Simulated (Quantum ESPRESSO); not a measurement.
Li$_{4}$Br$_{3}$Cl, space group Pm-3m (No. 221):

```yaml
crystal:
  lattice:
    - [5.43156, 0.00000, 0.00000]
    - [0.00000, 5.43156, 0.00000]
    - [0.00000, 0.00000, 5.43156]
  atoms:
    - { symbol: Li, position: [0.00000, 0.00000, 0.00000] }
    - { symbol: Cl, position: [0.50000, 0.00000, 0.00000] }
    - { symbol: Li, position: [0.00000, 0.50000, 0.50000] }
    - { symbol: Br, position: [0.50000, 0.50000, 0.50000] }
    - { symbol: Li, position: [0.50000, 0.00000, 0.50000] }
    - { symbol: Br, position: [0.00000, 0.00000, 0.50000] }
    - { symbol: Li, position: [0.50000, 0.50000, 0.00000] }
    - { symbol: Br, position: [0.00000, 0.50000, 0.00000] }
```
The cell was made here from a computed Materials Project entry: one of 4 Br replaced by Cl, cell and atoms relaxed (PBE without dispersion, pw.x of a modified build of Quantum ESPRESSO, symmetry kept). The parent is LiBr in Fm-3m. The swapped cell is a model, not a known phase. Stability against distortions was not tested.

| site | Wyckoff letter | site symmetry |
|---|---|---|
| Li1 | c | 4/mmm |
| Cl | b | m-3m |
| Li2 | a | m-3m |
| Br | d | 4/mmm |

Cores are frozen. Against all-electron runs on small test molecules, this scheme's |Vzz| missed by −5 % on Br.

Task: Where does symmetry force the field gradient to vanish or to be axial, and what does PBE PAW (JTH datasets; density from pw.x of Quantum ESPRESSO, gradients reconstructed from it by a script) give?

Result: 
| site | by symmetry | Vzz (a.u.) | η_Q |
|---|---|---|---|
| Li1 | axial, η = 0 (an axis of order 3 or more) | under 0.02 | – |
| Cl | vanishes (cubic site) | 0 | – |
| Li2 | vanishes (cubic site) | 0 | – |
| Br | axial, η = 0 (an axis of order 3 or more) | -0.021 | 0.00 |
